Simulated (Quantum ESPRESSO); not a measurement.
Refining one setting for Li2H2SO5 (P1, 20 atoms in the cell)

```
Li2H2SO5
1.0
    5.45370     0.00000     0.00000
    0.00000     4.85700     0.00000
   -2.43969     0.00000     7.80079
Li S O H
4 2 10 4
Cartesian
 -0.76192   2.41433   7.73575
  3.73827   4.82437   0.05571
  2.09793   2.40049   3.06245
  0.93830   4.77052   4.72831
  1.11160  -0.01743   1.60865
  1.92899   2.43830   6.15056
 -0.31030   0.36133   1.30389
  3.30904   2.74996   6.46085
  1.43793   0.55645   2.94670
  1.54204   2.95351   4.86792
  1.99279   0.60909   0.63339
  1.02187   3.02400   7.20795
  1.27353   3.41189   1.64597
  1.69497   1.00297   6.17305
  4.00862   2.27225   3.07996
 -0.97464   4.72783   4.72864
  4.53113   1.89870   2.41470
 -1.48426   4.32757   5.41829
 -1.02497   3.07077   3.39884
  4.06922   0.62933   4.38636
```

Computed with LDA (PZ), GBRV 1.5 ultrasoft (LDA) pseudopotentials (plane waves; Quantum ESPRESSO).

The starting cell comes from a database of published, mostly measured structures (it also holds non-ambient and calculated ones), without a prior relaxation at this level. Its atoms were displaced at random from the sites of space group no. 4. In the base run, with a pressure of about 3 GPa the cell is away from its equilibrium volume at this level. In the base run, forces exceed 1 eV/Å.

Held fixed: ecutwfc = 40 Ry; ecutrho = 200 Ry; occupations = smearing; smearing = fd; degauss = 0.0036749 Ry; conv_thr = 1e-09 Ry; mixing_beta = 0.3.

ΔF is the free energy per atom less that of the last row (automatic 5 5 3 0 0 0).

The series runs over K_POINTS = automatic 1 1 1 0 0 0; automatic 2 2 1 0 0 0; automatic 2 2 2 0 0 0; automatic 3 3 2 0 0 0; automatic 3 4 2 0 0 0; automatic 4 4 3 0 0 0; automatic 5 5 3 0 0 0.

**Question.** From which setting on does the pressure stay within 0.05 GPa of the last one?

**Answer.** From K_POINTS = automatic 2 2 1 0 0 0 on; the one before it is off by 0.23 GPa. The value it settles on is 3.29 GPa at this level of theory and with the other settings as held.

**Question.** From which setting on does the energy stay within 0.5 meV/atom of the last one?

**Answer.** From K_POINTS = automatic 2 2 2 0 0 0 on; the one before it is off by 0.99 meV/atom.

| K_POINTS | ΔF (meV/atom) | pressure (GPa) | largest force (eV/Å) | gap on the mesh (eV) | k-points | plane waves |
|---|---|---|---|---|---|---|
| automatic 1 1 1 0 0 0 | 23.7 | 3.06 | 4.478 | – | 1 | 5959 |
| automatic 2 2 1 0 0 0 | 0.99 | 3.29 | 4.435 | 5.438 | 4 | 5974 |
| automatic 2 2 2 0 0 0 | 0.32 | 3.29 | 4.443 | 5.439 | 8 | 5974 |
| automatic 3 3 2 0 0 0 | 0.01 | 3.29 | 4.443 | 5.440 | 10 | 5972 |
| automatic 3 4 2 0 0 0 | 0.01 | 3.29 | 4.443 | 5.440 | 14 | 5974 |
| automatic 4 4 3 0 0 0 | 0.00 | 3.29 | 4.443 | 5.440 | 26 | 5977 |
| automatic 5 5 3 0 0 0 | 0.00 | 3.29 | 4.443 | 5.440 | 38 | 5977 |

The gap is read on the k-point mesh of the run and can differ from the gap over the whole zone at this level.
